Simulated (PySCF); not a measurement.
Gas-phase reaction: 2 NH2 + 2 C4H8 (cyclic) = 2 (CH3)3N + C2H2 (acetylene)

Energies from PySCF, thermal terms from the rigid-rotor harmonic-oscillator model, ideal gas at 1 bar. † marks an energy on the PBE0/def2-TZVP geometry and frequencies. MP2 freezes the core. Open shells (unrestricted): NH2 (multiplicity 2); the rest are closed-shell singlets. B3LYP is the form with VWN-RPA correlation. MP2 isn't extrapolated to the basis-set limit; its ΔH°(298 K) is -257.3 kJ in def2-SVP and -260.3 kJ in def2-TZVPP. The harmonic model lacks anharmonicity and excited electronic states, which grow with temperature; levels with a mode under 35 cm⁻¹ are left out. Internal rotation in (CH3)3N is treated as a harmonic vibration of one conformer, which makes the entropy rough.

ΔH° and ΔS° at 298 K: B3LYP/def2-TZVP† -243 kJ, -139 J/K; BLYP/def2-TZVP† -260 kJ, -139 J/K; HF/def2-TZVP† -105 kJ, -139 J/K; M06-2X/def2-TZVP† -271 kJ, -139 J/K; MP2/def2-SVP† -257 kJ, -139 J/K.

### Question
With the heat capacities included, give log10 K (1 bar) at 800, 1200, 1600, 2000, 2500 K from B3LYP/def2-TZVP†, BLYP/def2-TZVP†, HF/def2-TZVP†, M06-2X/def2-TZVP†, MP2/def2-SVP†.

### Answer
```csv
T (K),B3LYP/def2-TZVP†,BLYP/def2-TZVP†,HF/def2-TZVP†,M06-2X/def2-TZVP†,MP2/def2-SVP†
800,8.8,9.9,-0.2,10.6,9.7
1200,3.6,4.4,-2.4,4.9,4.3
1600,1.1,1.7,-3.4,2.1,1.6
2000,-0.3,0.1,-3.9,0.4,0.1
2500,-1.4,-1.1,-4.3,-0.8,-1.1
```
